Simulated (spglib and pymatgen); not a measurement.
```
CELL_PARAMETERS angstrom
      4.80850     2.77619     2.54895
     -4.80850     2.77619     2.54895
      0.00000    -5.55237     2.54895
ATOMIC_POSITIONS crystal
  Er 0.00000 0.00000 0.00000
  Fe 0.55007 0.00000 0.44994
  Fe 0.44993 0.55007 0.00000
  Fe 0.00000 0.44994 0.55007
  B  0.50000 0.50000 0.50000
  B  0.94851 0.50000 0.05149
  B  0.05149 0.94851 0.50000
  B  0.50000 0.05149 0.94851
  O  0.35619 0.50000 0.64381
  O  0.64381 0.35619 0.50000
  O  0.50000 0.64381 0.35619
  O  0.09221 0.50000 0.90779
  O  0.90779 0.09221 0.50000
  O  0.50000 0.90779 0.09221
  O  0.96960 0.36418 0.20288
  O  0.20288 0.96960 0.36418
  O  0.36418 0.20288 0.96960
  O  0.79712 0.63582 0.03040
  O  0.63582 0.03040 0.79712
  O  0.03040 0.79712 0.63582
```

### Question
Compute the reciprocal basis b1, b2, b3 (a_i·b_j = 2π δ_ij).

### Answer
rows in 1/Å:
```
 0.6533   0.3772   0.8217
-0.6533   0.3772   0.8217
 0.0000  -0.7544   0.8217
```

Zone volume 1.215 Å⁻³.

### Question
How many irreducible k-points remain of a Γ-centred 8×8×8 mesh, with time reversal?

### Answer
65 of 512.

The structure is the DFT-relaxed one (GGA, GGA+U or r2SCAN) of Materials Project entry mp-1189650. (spglib and pymatgen; tolerance 0.01 Å.)
